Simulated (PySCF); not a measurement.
Gas-phase reaction: P4 + 4 H2 = 4 PH2

Energies from PySCF, thermal terms from the rigid-rotor harmonic-oscillator model, ideal gas at 1 bar. † marks an energy on the PBE0/def2-TZVP geometry and frequencies; other levels use their own. 6-31G* has spherical d functions here. Open shells (unrestricted): PH2 (multiplicity 2); the rest are closed-shell singlets. B3LYP is the form with VWN-RPA correlation. PH2: computed as isolated molecules; such fragments, hydroxides, amides, oligomers or adducts are transient or little studied in the gas. The harmonic model lacks anharmonicity and excited electronic states, which grow with temperature; levels with a mode under 35 cm⁻¹ are left out.

ΔH° and ΔS° at 298 K: B3LYP/def2-TZVP† 374 kJ, 51 J/K; BLYP/def2-TZVP† 398 kJ, 51 J/K; HF/6-31G* 35 kJ, 53 J/K.

Problem. With the heat capacities included, give log10 K (1 bar) at 500, 600, 1000, 1600, 2000 K from B3LYP/def2-TZVP†, BLYP/def2-TZVP†, HF/6-31G*.

Solution. 
```csv
T (K),B3LYP/def2-TZVP†,BLYP/def2-TZVP†,HF/6-31G*
500,-36.7,-39.2,-1.2
600,-30.4,-32.4,-0.7
1000,-17.9,-19.2,-0.2
1600,-11.1,-11.8,0.0
2000,-8.8,-9.4,0.0
```
